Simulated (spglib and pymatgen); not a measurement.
CeNiPt: orthorhombic, a = 6.9770 Å, b = 4.2007 Å, c = 7.7495 Å, α = 90.00°, β = 90.00°, γ = 90.00°.

Problem. Compute d for (0 -1 3) and (-2 -1 3) and their interplanar angle.

Solution. d(0 -1 3) = 2.200 Å, d(-2 -1 3) = 1.861 Å, angle between normals 32.2°; both lie in the zone [0 -3 -1].

Problem. Give the spacings of the planes (1 0 -1) and (2 -2 3) and the angle between them.

Solution. d(1 0 -1) = 5.185 Å, d(2 -2 3) = 1.476 Å, angle between normals 93.9°; both lie in the zone [-2 -5 -2].

Problem. Give the spacings of the planes (232) and (3 0 -2) and the angle between them.

Solution. d(232) = 1.232 Å, d(3 0 -2) = 1.994 Å, angle between normals 82.0°; both lie in the zone [-6 10 -9].

The structure is the DFT-relaxed one (GGA, GGA+U or r2SCAN) of Materials Project entry mp-1103296. (spglib and pymatgen; tolerance 0.01 Å.)
